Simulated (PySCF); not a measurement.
Gas-phase reaction: 2 SiHF + 2 HF ⇌ SiH₃F + SiHF₃

Energies from PySCF (xtb for GFN2), thermal terms from the rigid-rotor harmonic-oscillator model, ideal gas at 1 bar. † marks an energy on the PBE0/def2-TZVP geometry and frequencies; other levels use their own. CCSD(T) freezes the core. All species are closed-shell singlets. B3LYP is the form with VWN-RPA correlation. SiHF: computed as isolated molecules; such fragments, hydroxides, amides, oligomers or adducts are transient or little studied in the gas. CCSD(T) isn't extrapolated to the basis-set limit; its ΔH°(298 K) is -662.8 kJ in def2-SVP and -695.0 kJ in def2-TZVPP. The harmonic model lacks anharmonicity and excited electronic states, which grow with temperature; levels with a mode under 35 cm⁻¹ are left out.

| level | ΔE electronic, kJ | ΔH°(298 K), kJ | ΔS°(298 K), J/K | ΔG°(1000 K), kJ |
|---|---|---|---|---|
| B3LYP/def2-TZVP† | -704 | -692 | -309 | -380 |
| CCSD(T)/def2-TZVPP† | -707 | -695 | -309 | -384 |
| GFN2-xTB | -786 | -775 | -298 | -478 |
| HF/def2-TZVP† | -752 | -740 | -309 | -429 |
| M06-2X/def2-TZVP† | -736 | -724 | -309 | -412 |
| PBE/def2-SVP | -698 | -686 | -307 | -377 |
| PBE/def2-TZVP† | -689 | -677 | -309 | -365 |
| PBE0/def2-QZVP† | -711 | -699 | -309 | -388 |
| PBE0/def2-SVP† | -708 | -696 | -309 | -384 |
| PBE0/def2-TZVP | -722 | -710 | -309 | -399 |
ΔH° is lowest at GFN2-xTB and highest at PBE/def2-TZVP†. No reference value is set beside these.
